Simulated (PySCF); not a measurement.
GeH₆MgOSi, SMILES [SiH3][O][Mg][GeH3]. Atoms are numbered in the order given.

```xyz
10

Mg     0.0000     0.0000    -0.2358
Ge     0.0000     0.0000     2.3302
H      0.7873     1.1900     2.9363
H     -1.4242     0.0868     2.9363
H      0.6369    -1.2768     2.9363
O      0.0000     0.0000    -2.0402
Si     0.0000     0.0000    -3.6816
H      0.6982    -1.2075    -4.2271
H      0.6966     1.2084    -4.2271
H     -1.3948    -0.0009    -4.2271
```
Charge 0, spin multiplicity 1.

Coordinates come from a B3LYP-D3(BJ)/def2-SVP optimisation. The structure was generated by enumeration; whether it is a known compound was not checked. The values are those of a single conformer.

Method: HF/pcSseg-1 run with PySCF.

GIAO shieldings, no solvent; atoms alike by connectivity are averaged. δ = σ(ref) − σ: ⁷³Ge against GeH4 (σ = 1776.1 ppm); ¹H against TMS (σ = 31.99 ppm); ¹⁷O against H2O (σ = 333.0 ppm); ²⁹Si against TMS (σ = 393.8 ppm), references at their B3LYP-D3(BJ)/def2-TZVP geometries, non-relativistic.

Problem. Estimate the chemical shifts. (The exact figures need the calculation; the answer reports its results.)

Solution. 
| nucleus | atoms | count | δ (ppm) |
|---|---|---|---|
| ⁷³Ge | Ge2 | 1 | -122.5 |
| ¹H | H8, H9, H10 | 3 | 4.74 |
| ¹H | H3, H4, H5 | 3 | 3.19 |
| ¹⁷O | O6 | 1 | -14.6 |
| ²⁹Si | Si7 | 1 | -51.1 |
